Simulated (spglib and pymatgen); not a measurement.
Space group Fm-3m (No. 225); a = b = c = 9.016 Å, α = β = γ = 90.00°

```tsv
atom	site	symmetry	x	y	z
Rb	8c	-43m	0.2500	0.2500	0.2500
Rb	4b	m-3m	0.5000	0.5000	0.5000
Cr	4a	m-3m	0.0000	0.0000	0.0000
F	24e	4m.m	0.0000	0.0000	0.2121
```

Task: Expand the sites to the full conventional cell.

Result: 40 atoms, in fractional coordinates:

```tsv
atom	x	y	z
Rb	0.2500	0.2500	0.2500
Rb	0.2500	0.2500	0.7500
Rb	0.2500	0.7500	0.2500
Rb	0.2500	0.7500	0.7500
Rb	0.7500	0.2500	0.2500
Rb	0.7500	0.2500	0.7500
Rb	0.7500	0.7500	0.2500
Rb	0.7500	0.7500	0.7500
Rb	0.0000	0.0000	0.5000
Rb	0.0000	0.5000	0.0000
Rb	0.5000	0.0000	0.0000
Rb	0.5000	0.5000	0.5000
Cr	0.0000	0.0000	0.0000
Cr	0.0000	0.5000	0.5000
Cr	0.5000	0.0000	0.5000
Cr	0.5000	0.5000	0.0000
F	0.0000	0.0000	0.2121
F	0.0000	0.0000	0.7879
F	0.0000	0.2121	0.0000
F	0.0000	0.2879	0.5000
F	0.0000	0.5000	0.2879
F	0.0000	0.5000	0.7121
F	0.0000	0.7121	0.5000
F	0.0000	0.7879	0.0000
F	0.2121	0.0000	0.0000
F	0.2121	0.5000	0.5000
F	0.2879	0.0000	0.5000
F	0.2879	0.5000	0.0000
F	0.5000	0.0000	0.2879
F	0.5000	0.0000	0.7121
F	0.5000	0.2121	0.5000
F	0.5000	0.2879	0.0000
F	0.5000	0.5000	0.2121
F	0.5000	0.5000	0.7879
F	0.5000	0.7121	0.0000
F	0.5000	0.7879	0.5000
F	0.7121	0.0000	0.5000
F	0.7121	0.5000	0.0000
F	0.7879	0.0000	0.0000
F	0.7879	0.5000	0.5000
```

Coordinates from mp-1113631 of the Materials Project (computed, not measured). Analysis: spglib and pymatgen, 0.01 Å.
